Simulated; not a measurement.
DFT, PBE, plane waves, the program's default PAW files: CsZn4As3, long cell, atoms displaced (from the phase in space group 123, mp-1084778) (Zn12As9Cs3), 24 atoms. Basis and mesh were picked for this test and aren't claimed converged.

```
Item                                                      Result
------------------------------  --------------------------------
cell                            4.17, 4.17, 32.02 Å; 90, 90, 90°
distance to the nearest atom                      2.41 to 3.72 Å
task                                                single point
k mesh                                                     4×4×1
hamiltonian.xc                                               pbe
kind of files                                                paw
scf.occupations.method                                  gaussian
scf.occupations.width                                    0.05 eV
scf.initial_density.chi_scale                                0.1
output.forces                                               true
binding of workers (--pin)                                   off
k-point pools (--kpoint-pools)                                 1
memory maximum (--max-ram)                                  8GiB
accuracy                                        medium (default)
basis.precision                                   auto (default)
basis.xc_grid                                        2 (default)
scf.eigensolver.kind                              auto (default)
scf.convergence.dr2_threshold              5.58033e-07 (default)
scf.lower_state_search                           light (default)
k-points after symmetry                                       10
bands at the start                                           177
electrons                                                    306
plane waves at Γ                                           10819
cutoff (eV)                                                  420
FFT grid                                               30×30×216
symmetry operations                                            1
```

Settings of this run: scf.mixing.algorithm = auto, scf.mixing.preconditioner = none, scf.algorithm = auto; 4 threads.

```tsv
iteration	dr2 (eV)	Hψ
1	6.46e1	7251
2	4.24e3	10529
3	2.03e3	6703
4	1.11e1	3382
5	2.16e0	2690
6	5.01e0	2515
7	4.12e0	2984
8	6.26e-1	2686
9	5.86e-1	3019
10	1.49e-1	2239
11	1.18e-1	1923
12	9.02e-3	1785
13	2.14e-3	1949
14	4.08e-3	2565
15	2.56e-3	1723
16	1.63e-4	1622
17	6.09e-5	1766
18	7.03e-5	1796
19	2.08e-6	1768
20	1.49e-6	1850
21	1.31e-6	2992
22	8.42e-7	1749
23	5.41e-7	4932
```

It converged after 23 SCF iterations (all cycles of the run, searches included).

Question: Which change of one setting makes this cycle converge in far fewer steps?

Answer: Several could match; the one computed here: scf.mixing.preconditioner = ldos (12 SCF iterations (all cycles of the run, searches included)), all else kept. The other changes of this size gave: scf.mixing.preconditioner = kerker_dos (13); scf.mixing.preconditioner = local_kerker (20); scf.mixing.preconditioner = kerker (21); scf.mixing.algorithm = broyden (21); scf.mixing.preconditioner = auto (default) (22); scf.mixing.preconditioner = resta (23). The first change moves the result by: energy under 0.001 meV/atom, forces (largest component) 0.37 meV/Å. Counts are of single runs.

Keys are those of the program.
